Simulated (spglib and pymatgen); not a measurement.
```cif
data_Al8Ni24Y12
_chemical_formula_sum 'Y12 Al8 Ni24'
_space_group_name_H-M_alt 'Im-3m'
_space_group_IT_number 229
_space_group_name_Hall '-I 4 2 3'
_cell_length_a 8.88253
_cell_length_b 8.88253
_cell_length_c 8.88253
_cell_angle_alpha 90.000
_cell_angle_beta 90.000
_cell_angle_gamma 90.000
loop_
_atom_site_label
_atom_site_type_symbol
_atom_site_symmetry_multiplicity
_atom_site_Wyckoff_symbol
_atom_site_fract_x
_atom_site_fract_y
_atom_site_fract_z
_atom_site_occupancy
Y1 Y 12 e 0.00000 0.00000 0.29415 1
Al1 Al 8 c 0.25000 0.25000 0.25000 1
Ni1 Ni 24 h 0.00000 0.33306 0.33306 1
```

**Question.** List the strongest reflections for neutron radiation (λ = 1.5401 Å).

**Answer.** Simulated powder pattern, neutron, λ = 1.5401 Å (kinematic, ideal powder, no thermal factors, coherent scattering alone; the 30 strongest lines at most, above 1 %, up to 2θ = 90°):

```tsv
2θ (°)	d (Å)	I/Imax (%)	hkl
14.08	6.281	17	(110)
24.52	3.626	1.7	(211)
28.39	3.140	6.1	(220)
31.82	2.809	6.5	(310)
34.95	2.564	1.7	(222)
37.86	2.374	25	(321)
40.58	2.221	5.4	(400)
43.16	2.094	100	(330)+(411)
45.62	1.986	8.2	(420)
50.26	1.813	3.5	(422)
52.47	1.742	9.1	(510)+(431)
60.73	1.523	4.3	(433)+(530)
62.69	1.480	21	(600)+(442)
64.61	1.441	23	(532)+(611)
66.50	1.404	1.1	(620)
68.37	1.371	2.3	(541)
70.21	1.339	16	(622)
73.83	1.282	4.4	(444)
75.61	1.256	8.0	(543)+(550)
79.15	1.209	68	(633)+(721)
80.89	1.187	2.7	(642)
82.64	1.166	4.9	(730)
86.10	1.128	14	(651)+(732)
89.55	1.093	12	(741)+(811)
```

The structure is the DFT-relaxed one (GGA, GGA+U or r2SCAN) of Materials Project entry mp-4577. Worked out with spglib and pymatgen to 0.01 Å.
